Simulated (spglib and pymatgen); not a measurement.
**DyGaCo$_{4}$: one structure**

Space group Cmmm (No. 65); a = 4.894 Å, b = 8.686 Å, c = 4.013 Å, α = β = γ = 90.00°

```csv
atom,site,symmetry,x,y,z
Dy,2b,mmm,0.0000,0.5000,0.0000
Ga,2d,mmm,0.5000,0.5000,0.5000
Co,4i,m2m,0.0000,0.1840,0.0000
Co,4f,..2/m,0.2500,0.2500,0.5000
```

### Question
List the spots of the zero-order Laue zone for the beam along [210].

### Answer
one of each Friedel pair, out to 1.00 1/Å (kinematic intensities, thin crystal, no double diffraction; above 0.5 % of the strongest):

| hkl | g (1/Å) | d (Å) | I (%) |
|---|---|---|---|
| 001 | 0.249 | 4.013 | 4.0 |
| 002 | 0.498 | 2.006 | 100 |
| 2 -4 0 | 0.616 | 1.624 | 0.8 |
| 2 -4 1 | 0.664 | 1.505 | 9.0 |
| 2 -4 -1 | 0.664 | 1.505 | 9.0 |
| 003 | 0.748 | 1.338 | 0.8 |
| 2 -4 2 | 0.792 | 1.262 | 0.5 |
| 2 -4 -2 | 0.792 | 1.262 | 0.5 |
| 2 -4 3 | 0.969 | 1.033 | 3.9 |
| 2 -4 -3 | 0.969 | 1.033 | 3.9 |
| 004 | 0.997 | 1.003 | 24 |

The structure is the DFT-relaxed one (GGA, GGA+U or r2SCAN) of Materials Project entry mp-1225686. Analysis: spglib and pymatgen, 0.01 Å.
